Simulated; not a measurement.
# Bi2WO6 (Aea2): excitons and absorption by GW and BSE

Aim: the lowest excitons of Bi2WO6 (Aea2), their binding, and the absorption edge.

Program: an electronic-structure code. Level of theory: G0W0 and the Bethe-Salpeter equation on r2SCAN, plane waves, PAW. Results are calculated unless marked as measured.

**1. The starting structure**

It takes space group Aea2 (No. 41, orthorhombic). Conventional cell: a = 5.487 Å, b = 16.553 Å, c = 5.493 Å, α = 90.00°, β = 90.00°, γ = 90.00°. Bi has 6 O at 2.19 to 2.53 Å nearest. W has 6 O at 1.81 to 2.15 Å nearest. Nearest to O lie 1 W at 1.88 Å and 2 Bi at 2.45 to 2.49 Å. Nearest to O lie 2 W at 1.81 to 2.15 Å. Nearest to O lie 4 Bi at 2.19 to 2.53 Å. Farther neighbours and most contacts between anions are not listed.

The cell and positions are those that the Materials Project relaxed with its own functionals (PBE, PBE+U or r2SCAN), kept fixed. Spin-orbit coupling is left out unless a step names it.

**2. The shift of the conduction bands**

Now the one-shot GW correction: screening in the RPA, then the self-energy of the levels asked for. This step takes hard PAW files.

This step: G0W0 on r2SCAN, plane waves, PAW.

input.yaml reads:

```yaml
crystal:
  lattice:
    - [5.48711112, 0.0, 0.0]
    - [0.0, 8.27625207, 2.74669485]
    - [0.0, -8.27625207, 2.74669485]
  atoms:
    - { symbol: Bi, position: [0.02362751, 0.71236433, 0.36571111] }
    - { symbol: Bi, position: [0.97637249, 0.36571111, 0.71236433] }
    - { symbol: Bi, position: [0.47637249, 0.21236433, 0.86571111] }
    - { symbol: Bi, position: [0.52362751, 0.86571111, 0.21236433] }
    - { symbol: W, position: [0.5, 0.50632939, 0.50632939] }
    - { symbol: W, position: [0.0, 0.00632939, 0.00632939] }
    - { symbol: O, position: [0.41903716, 0.54321996, 0.32793925] }
    - { symbol: O, position: [0.58096284, 0.32793925, 0.54321996] }
    - { symbol: O, position: [0.08096284, 0.04321996, 0.82793925] }
    - { symbol: O, position: [0.91903716, 0.82793925, 0.04321996] }
    - { symbol: O, position: [0.24442723, 0.19598959, 0.23919303] }
    - { symbol: O, position: [0.75557277, 0.23919303, 0.19598959] }
    - { symbol: O, position: [0.7622444, 0.00908548, 0.51016787] }
    - { symbol: O, position: [0.2377556, 0.51016787, 0.00908548] }
    - { symbol: O, position: [0.7377556, 0.50908548, 0.01016787] }
    - { symbol: O, position: [0.2622444, 0.01016787, 0.50908548] }
    - { symbol: O, position: [0.74442723, 0.73919303, 0.69598959] }
    - { symbol: O, position: [0.25557277, 0.69598959, 0.73919303] }
kpoints:
  mp_grid: { grid: [4, 4, 4] }
hamiltonian:
  xc: r2scan
  pseudopotentials: { kind: paw, source: dft }
scf:
  occupations: { method: fixed }
gw:
  n_empty_bands: 1483
  ecut_chi: 190.0
  qp_bands: [v4, c4]
  qp_kpoints: band_edges
  screening: { model: contour_deformation }
```

Command:

```console
dft run input.yaml --threads 32 --pin off --max-ram 129024MiB --backend cuda --events-out ev --progress --plain --runs-dir out --devices 1 --max-vram 157GiB  # rebuilt from the run's record
```

Numbers of over 12 decimals in the logs are rounded to 6 here.

Output:

```text
GPUs: using 1 of 1 available (devices: 1).
Engine: dft, aarch64-unknown-linux-gnu
Pseudopotentials: kind: paw
Pseudopotential: Bi, paw, valence charge 23, recommended cutoff 500 eV (normal), Bi.paw
Pseudopotential: W, paw, valence charge 28, recommended cutoff 950 eV (meta_gga), W.paw
Pseudopotential: O, paw, valence charge 6, recommended cutoff 1050 eV (meta_gga), O.paw
Functional definition: r2SCAN
  parameter k0 = 0.174
  parameter k1 = 0.065
  parameter a1 = 4.9479
  exchange = r2scan_x(k0 = k0, k1 = k1, a1 = a1)
  correlation = r2scan_c
[...]
Crystal: 18 atoms, lattice volume = 249.470 Å³
Basis set: ecut = 1050 eV, 19293 PW (Γ), exchange–correlation on 288×432×432 points (64 copies of the dense FFT grid, shifted against one another)
Bands: 132, of which v1, the nominal top of the filled ones, is band 110 counted from 1 (109 counted from 0)
Symmetry: 4 space group operations
Space group: Aea2 (ITA 41), of the structure as read, at distance tolerance 6.3e-5 Å
k-points: 21 of 64 (time reversal used)
Non-local potential: Bi, projectors of the file, l = 0: 3, l = 1: 3, l = 2: 3, l = 3: 2
Non-local potential: W, projectors of the file, l = 0: 3, l = 1: 3, l = 2: 2, l = 3: 3
Non-local potential: O, projectors of the file, l = 0: 2, l = 1: 2, l = 2: 1
PAW form: soft (Blöchl's): semilocal exchange-correlation on the pseudo side does not see the compensation charge
PAW frozen core: Bi, regenerated for the run's functional (the file was generated under x = pbe(κ = 0.804, μ = 0.219515), c = pbe(β = 0.066725))
PAW frozen core: W, regenerated for the run's functional (the file was generated under x = pbe(κ = 0.804, μ = 0.219515), c = pbe(β = 0.066725))
[...]
SCF iter   6: F=—  HF=-106951.879593 eV  |F-HF|=—  |Δ(HF+E_count)|=   6.80e-3  Δρ=1.05e-3  dr2=2.43e-3  dr2_τ=9.05e-4  ethr=2.00e-5  ⟨swp⟩=3.0  Hψ=3912  notcnv=0  defer=419
[...]
SCF iter  10: F=—  HF=-106951.879842 eV  |F-HF|=—  |Δ(HF+E_count)|=   1.57e-6  Δρ=1.75e-5  dr2=6.08e-7  dr2_τ=1.93e-7  ethr=6.29e-9  ⟨swp⟩=2.0  Hψ=3556  notcnv=0  defer=342
SCF iter  11: F=—  HF=-106951.879842 eV  |F-HF|=—  |Δ(HF+E_count)|=   4.77e-7  Δρ=8.45e-6  dr2=1.75e-7  dr2_τ=5.21e-8  ethr=4.55e-11  ⟨swp⟩=12.8  Hψ=13492  notcnv=0
SCF iter  12: F=-106951.879842 eV  HF=-106951.879842 eV  |F-HF|=1.46e-9  |Δ(HF+E_count)|=   1.43e-8  Δρ=1.51e-6  dr2=4.55e-9  dr2_τ=1.47e-9  ethr=4.55e-11  ⟨swp⟩=3.3  Hψ=6601  notcnv=0
SCF 1 converged in 12 iterations: F = -106951.879842 eV  dr2 = 4.55e-9
[...]
SCF converged after 12 iterations
[...]
13   114     14.5248   -16.3202    -4.3661   -21.4292  0.7711    15.2748    15.2677  root
    14   107     10.0896   -24.7472     3.5934   -20.8076  0.7501     9.7417     9.7435  root
    14   108     10.0896   -24.7472     3.5934   -20.8076  0.7501     9.7417     9.7435  root
    14   109     10.3205   -24.1035     3.1658   -20.5990  0.7571     9.9803     9.9818  root
    14   110     10.3205   -24.1035     3.1658   -20.5990  0.7571     9.9803     9.9818  root
    14   111     14.0380   -15.7580    -4.6330   -21.0903  0.7735    14.7438    14.7373  root
    14   112     14.0380   -15.7580    -4.6330   -21.0903  0.7735    14.7438    14.7373  root
    14   113     14.6164   -16.0341    -4.5261   -21.2700  0.7724    15.3331    15.3263  root
[...]
20   111     13.9005   -14.6602    -4.3902   -19.6569  0.7858    14.5112    14.5069  root
    20   112     13.9005   -14.6602    -4.3902   -19.6569  0.7858    14.5112    14.5069  root
    20   113     14.3453   -14.8003    -4.5137   -19.9345  0.7827    14.9706    14.9658  root
    20   114     14.3453   -14.8003    -4.5137   -19.9345  0.7827    14.9706    14.9658  root
```

Run time: 9.5 min. Hardware: 1 × NVIDIA GB200 with 32 threads of Arm Neoverse V2, shared host; peak memory 28 GiB; 27 min of CPU time.

This step gave:

```
bands summed                                 : 1593
RPA ε∞ on this mesh (eigenvalues)            : 5.231, 5.398, 5.435
plane waves in the screening matrix          : 1493
q-points in the mesh                         : 64
G0W0 gap on the mesh                         : 3.238 eV
k of the valence top                         : 0, -0.5, -0.5
k of the conduction bottom                   : 0, -0.5, -0.5
starting gap on the mesh                     : 2.269 eV
Z at the valence top                         : 0.7527
Z at the conduction bottom                   : 0.7835
least direct G0W0 gap on the computed points : 3.238 eV
```

The gap on the mesh goes from 2.27 eV to 3.24 eV, a correction of +0.97 eV. Between the two edge states, bare exchange in place of the xc potential would open the gap by 8.55 eV, and correlation takes back 7.58 eV.

The least gap on the mesh changes by +0.969 eV; this is taken as a rigid shift (scissors) of the empty bands in the next step. The G0W0 run used hard PAW files, the next step default PAW.

**3. The Bethe-Salpeter equation**

Light makes an electron and a hole together. The Bethe-Salpeter equation adds their screened attraction and their exchange, in a window of bands around the gap. The screening is rebuilt for this mesh, statically, with 405 empty bands and 150 eV, which need not match the G0W0 run that gave the shift.

This step: Bethe-Salpeter equation with static RPA screening on r2SCAN, plane waves, PAW.

Changes to input.yaml since step 2:

```diff
@@ -28,3 +28,2 @@
   xc: r2scan
-  pseudopotentials: { kind: paw, source: dft }
 scf:
@@ -32,6 +31,14 @@
 gw:
-  n_empty_bands: 1483
-  ecut_chi: 190.0
-  qp_bands: [v4, c4]
-  qp_kpoints: band_edges
-  screening: { model: contour_deformation }
+  n_empty_bands: 405
+  ecut_chi: 150
+  qp_bands: [v1, c1]
+  qp_kpoints: []
+  bse:
+    transition_bands: [v21, c9]
+    qp_source: scissors
+    spin: both
+    broadening: 0.15
+    e_max: 7
+    de: 0.05
+    n_excitons: 12
+    scissors: 0.969
```

Output:

```text
GPUs: using 1 of 1 available (devices: 1).
[...]
Crystal: 18 atoms, lattice volume = 249.470 Å³
Basis set: ecut = 500 eV, 6301 PW (Γ), exchange–correlation on 180×256×256 points (64 copies of the dense FFT grid, shifted against one another)
Bands: 98, of which v1, the nominal top of the filled ones, is band 80 counted from 1 (79 counted from 0)
Symmetry: 4 space group operations
[...]
k-points: 21 of 64 (time reversal used)
[...]
SCF iter   1: F=—  HF=-77263.533658 eV  |F-HF|=—  |Δ(HF+E_count)|=         —  Δρ=1.07e-2  dr2=3.06e-1  dr2_τ=9.54e-1  ethr=1.77e-3  ⟨swp⟩=5.0  Hψ=6616  notcnv=0  defer=333
[...]
SCF iter   9: F=-77263.786542 eV  HF=-77263.786542 eV  |F-HF|=1.12e-8  |Δ(HF+E_count)|=   2.23e-8  Δρ=3.72e-6  dr2=3.77e-8  dr2_τ=1.18e-9  ethr=6.25e-11  ⟨swp⟩=10.1  Hψ=7565  notcnv=0
SCF 1 converged in 9 iterations: F = -77263.786542 eV  dr2 = 3.77e-8
[...]
SCF converged after 9 iterations
[...]
--- G₀W₀: static screening alone, 64 q-points, 405 empty bands' worth ---
  eigenvalues of the whole cell's RPA ε∞ on this k-mesh (on a slab, of 1 + 4πα/V) = 5.2358, 5.4078, 5.4409; static W/v taken at q = 0 is 0.186946
  bands read: the sum over 485 bands ends inside a degenerate multiplet in 7 slots, whose members it reads at an even weight; the widest, k=2: bands 485 to 486 (counted from 1) at 1/2 each
  no quasiparticle row is asked (gw.qp_kpoints: []): no self-energy is formed
--- BSE, the full Hamiltonian: transition bands 60..89 (1-based), QP source scissors Δ = 0.9690 eV, η = 0.1500 eV ---
  direct gap over the transition bands E_g = 3.2290 eV
  independent-particle ε₂ (isotropic): the first peak in photon energy that reaches 0.5 of the largest value on the photon grid stands at 5.8000 eV
  singlet: D = 12530 transitions (at most N_k N_v N_c = 64·22·10), matrices of 628.01 MB by symmetry, their asymmetry as assembled 1.54e-16
    solver: dense (12530 poles)
    ε₂ (isotropic): the first peak in photon energy that reaches 0.5 of the largest value on the photon grid stands at 5.2500 eV
    lowest excitons Ω (binding E_g − Ω): Ω1 = 2.8564 eV (0.3726 eV) Ω2 = 3.0087 eV (0.2203 eV) Ω3 = 3.0821 eV (0.1469 eV)
  triplet (exchange-off; dark — its exciton energies are the physical product): D = 12530 transitions (at most N_k N_v N_c = 64·22·10), matrices of 628.01 MB by symmetry, their asymmetry as assembled 1.54e-16
    solver: dense (12530 poles)
[...]
```

Wall time 34 s (1 × NVIDIA GB200 with 32 threads); peak memory 8.3 GiB; 5.2 min of CPU time.

Numbers from this step:

- RPA ε∞ on this mesh (eigenvalues): 5.236, 5.408, 5.441
- lowest singlet exciton: 2.856 eV
- binding of the lowest state below the direct gap: 0.3726 eV
- first strong exciton (over a fiftieth of the strongest listed): 2.856 eV
- direct gap of the transition levels: 3.229 eV
- transitions in the window: 12530
- lowest triplet exciton: 2.843 eV
- triplet binding: 0.3865 eV

The binding is 1.2 times the screened Coulomb term of one mesh cell (0.30 eV), so it is not shown settled.

The lowest singlet stands at 2.856 eV, 0.373 eV under the least direct gap on its mesh.

Singlet. Exciton lines, with heights relative to the strongest:

| position (eV) | label | weight, relative |
| --- | --- | --- |
| 2.856 | binding 0.373 eV | 25 |
| 3.009 | binding 0.220 eV | 27 |
| 3.082 | binding 0.147 eV | 0.3 |
| 3.167 | binding 0.062 eV | 4.8 |
| 3.171 | binding 0.058 eV | 69 |
| 3.186 | binding 0.043 eV | 6.3 |
| 3.235 | 0.006 eV above the gap | 100 |
| 3.313 | 0.084 eV above the gap | 6.9 |
| 3.325 | 0.096 eV above the gap | 0.3 |
| 3.326 | 0.097 eV above the gap | 0.0 |
| 3.363 | 0.134 eV above the gap | 0.4 |
| 3.366 | 0.137 eV above the gap | 6.7 |

Labels count from the least direct gap. A state built on deeper or higher bands can be bound though it lies near or above that gap.

The ε₂ has structure finer than the step of the table below, so its rows give means over 0.25 eV, whole bins alone (the curve runs from 0 to 7 eV). Peaks (eV: height): BSE xx 5.250: 7.44, 5.850: 7.69; BSE yy 5.450: 7.43; BSE zz 5.800: 6.93; no interaction, no local fields xx 6.450: 10.3; no interaction, no local fields yy 5.850: 9.02.

Lorentzian half-width 0.15 eV; transition window only. Limits: finite bands, cutoff and mesh; no spin-orbit coupling; exciton not shown settled in the k mesh. Table of ε₂ by photon energy; means over each step:

| photon energy (eV) | BSE xx | BSE yy | BSE zz | no interaction, no local fields xx | no interaction, no local fields yy | no interaction, no local fields zz |
| --- | --- | --- | --- | --- | --- | --- |
| 0.25 | 0.00618 | 0.00646 | 0.00540 | 0.00458 | 0.00524 | 0.00403 |
| 0.50 | 0.0126 | 0.0131 | 0.0110 | 0.00926 | 0.0106 | 0.00814 |
| 0.75 | 0.0193 | 0.0202 | 0.0168 | 0.0142 | 0.0162 | 0.0124 |
| 1.00 | 0.0268 | 0.0280 | 0.0233 | 0.0194 | 0.0223 | 0.0170 |
| 1.25 | 0.0352 | 0.0367 | 0.0305 | 0.0252 | 0.0289 | 0.0221 |
| 1.50 | 0.0450 | 0.0469 | 0.0389 | 0.0316 | 0.0364 | 0.0277 |
| 1.75 | 0.0568 | 0.0592 | 0.0489 | 0.0390 | 0.0450 | 0.0341 |
| 2.00 | 0.0717 | 0.0746 | 0.0613 | 0.0477 | 0.0551 | 0.0416 |
| 2.25 | 0.0914 | 0.0948 | 0.0775 | 0.0583 | 0.0674 | 0.0506 |
| 2.50 | 0.119 | 0.123 | 0.101 | 0.0716 | 0.0828 | 0.0618 |
| 2.75 | 0.166 | 0.168 | 0.145 | 0.0891 | 0.103 | 0.0765 |
| 3.00 | 0.278 | 0.251 | 0.190 | 0.115 | 0.131 | 0.0985 |
| 3.25 | 0.471 | 0.379 | 0.270 | 0.162 | 0.178 | 0.135 |
| 3.50 | 0.598 | 0.644 | 0.481 | 0.267 | 0.253 | 0.168 |
| 3.75 | 1.00 | 1.17 | 0.779 | 0.393 | 0.401 | 0.244 |
| 4.00 | 1.86 | 2.60 | 1.44 | 0.538 | 0.571 | 0.394 |
| 4.25 | 3.41 | 4.05 | 2.43 | 0.724 | 1.10 | 0.602 |
| 4.50 | 5.11 | 4.89 | 4.20 | 1.20 | 2.20 | 1.01 |
| 4.75 | 5.54 | 4.89 | 5.50 | 2.31 | 3.36 | 2.01 |
| 5.00 | 6.12 | 6.66 | 5.85 | 3.77 | 4.61 | 3.17 |
| 5.25 | 7.21 | 7.15 | 5.81 | 4.51 | 5.43 | 4.26 |
| 5.50 | 6.65 | 7.38 | 5.53 | 4.94 | 7.05 | 5.38 |
| 5.75 | 7.22 | 6.80 | 6.58 | 6.66 | 8.42 | 6.63 |
| 6.00 | 6.45 | 5.39 | 5.99 | 7.29 | 8.78 | 5.95 |
| 6.25 | 4.59 | 4.55 | 4.92 | 9.16 | 8.83 | 7.04 |
| 6.50 | 3.52 | 4.06 | 4.29 | 10.0 | 7.38 | 7.65 |
| 6.75 | 2.99 | 3.66 | 3.55 | 8.02 | 6.03 | 6.87 |

Lorentzian half-width 0.15 eV; transition window only. The ε₁ by photon energy:

| photon energy (eV) | BSE xx | BSE yy | BSE zz | no interaction, no local fields xx | no interaction, no local fields yy | no interaction, no local fields zz |
| --- | --- | --- | --- | --- | --- | --- |
| 0.00 | 3.28 | 3.39 | 3.07 | 3.22 | 3.44 | 2.98 |
| 0.25 | 3.29 | 3.40 | 3.07 | 3.22 | 3.45 | 2.98 |
| 0.50 | 3.31 | 3.41 | 3.09 | 3.23 | 3.46 | 2.99 |
| 0.75 | 3.33 | 3.44 | 3.11 | 3.25 | 3.48 | 3.01 |
| 1.00 | 3.37 | 3.48 | 3.14 | 3.28 | 3.52 | 3.03 |
| 1.25 | 3.42 | 3.53 | 3.19 | 3.32 | 3.56 | 3.07 |
| 1.50 | 3.49 | 3.60 | 3.24 | 3.36 | 3.61 | 3.11 |
| 1.75 | 3.57 | 3.69 | 3.32 | 3.42 | 3.68 | 3.16 |
| 2.00 | 3.68 | 3.80 | 3.41 | 3.49 | 3.76 | 3.22 |
| 2.25 | 3.81 | 3.94 | 3.52 | 3.58 | 3.86 | 3.30 |
| 2.50 | 3.98 | 4.12 | 3.67 | 3.69 | 3.99 | 3.39 |
| 2.75 | 4.21 | 4.35 | 3.85 | 3.82 | 4.14 | 3.50 |
| 3.00 | 4.52 | 4.64 | 4.06 | 3.98 | 4.33 | 3.64 |
| 3.25 | 4.76 | 5.04 | 4.38 | 4.20 | 4.57 | 3.81 |
| 3.50 | 5.20 | 5.53 | 4.81 | 4.45 | 4.88 | 4.02 |
| 3.75 | 5.82 | 6.33 | 5.26 | 4.69 | 5.26 | 4.31 |
| 4.00 | 6.60 | 6.91 | 5.90 | 5.06 | 5.77 | 4.66 |
| 4.25 | 7.12 | 6.61 | 6.32 | 5.47 | 6.58 | 5.05 |
| 4.50 | 6.04 | 5.27 | 6.41 | 6.25 | 7.09 | 5.75 |
| 4.75 | 4.59 | 5.06 | 5.08 | 6.79 | 7.33 | 6.26 |
| 5.00 | 4.46 | 4.96 | 3.65 | 6.73 | 6.62 | 6.30 |
| 5.25 | 2.89 | 2.92 | 2.70 | 5.90 | 6.81 | 6.03 |
| 5.50 | 1.49 | 1.51 | 2.14 | 5.88 | 5.84 | 5.51 |
| 5.75 | 1.07 | -0.432 | 1.68 | 5.75 | 4.82 | 3.94 |
| 6.00 | -1.88 | -1.09 | -0.650 | 4.35 | 2.39 | 3.01 |
| 6.25 | -2.15 | -1.08 | -1.02 | 3.89 | 0.580 | 3.04 |
| 6.50 | -1.95 | -1.31 | -1.44 | 0.0237 | -1.62 | 0.793 |
| 6.75 | -1.68 | -1.24 | -1.69 | -2.86 | -1.91 | -1.15 |
| 7.00 | -1.69 | -1.64 | -1.70 | -3.37 | -2.11 | -2.12 |

**4. Results**

```
direct gap of the transition levels                            : 3.229 eV
lowest singlet exciton                                         : 2.856 eV (not shown settled in the k mesh)
binding of the lowest state below the direct gap               : 0.373 eV (not shown settled in the k mesh)
first strong exciton (over a fiftieth of the strongest listed) : 2.856 eV (not shown settled in the k mesh)
lowest triplet exciton                                         : 2.843 eV (not shown settled in the k mesh)
BSE settings                                                   : 4×4×4 mesh, bands v21 to c9, scissors 0.969 eV, screening to 150 eV, broadening 0.15 eV
known limits                                                   : not at the basis limit; no spin-orbit coupling
```

In words: The lowest singlet lies at 2.856 eV, 0.373 eV below the direct gap of 3.229 eV and is bright. The lowest triplet lies 14 meV below the lowest singlet; electron-hole exchange lifts the singlet. Averaged over the axes and within the window, the tallest peak of ε₂ lies at 6.3 eV without the electron-hole interaction and at 5.8 eV with it (not always the same feature), and its height goes from 8.8 to 7.0; the share of the area under ε₂ that lies below the direct gap goes from 1 % (broadening alone) to 2 %. One cell of this mesh carries a screened Coulomb term of about 0.30 eV (Madelung constant of a cube times e² over ε∞ and the supercell's size, a rough estimate for this lattice), and the binding is 1.2 times that, so this mesh alone does not show it settled. A rigid shift treats all transitions alike. In the G0W0 table the openings from the upper filled bands to the empty bands at the same k run from +0.54 to +1.13 eV (median +1.01), where the shift is +0.97 eV, so peaks stand off by such differences. Screening is static and electronic alone, with no phonons, and the spectrum holds only transitions inside the band window. The many-body steps are scalar-relativistic: spin-orbit coupling is not in them.

[Paths, hosts, dates, memory and timing lines, banners, echoed tables and standing remarks are left out of the program output.]

[Logs are printed without paths, hosts, clocks, repeated set-up lines and the standing remarks that a program may print on its own settings, such as how far it seeks lower states.]

[Runs of the session that timed out or met a known fault of the program may be left out.]

[Cells called generated may have been cut or substituted from an entry of the Crystallography Open Database or the Materials Project.]

[Hosts, paths, dates, database ids (printed as entryN), source tags and the programs' standing remarks are cut or masked in the printed files.]
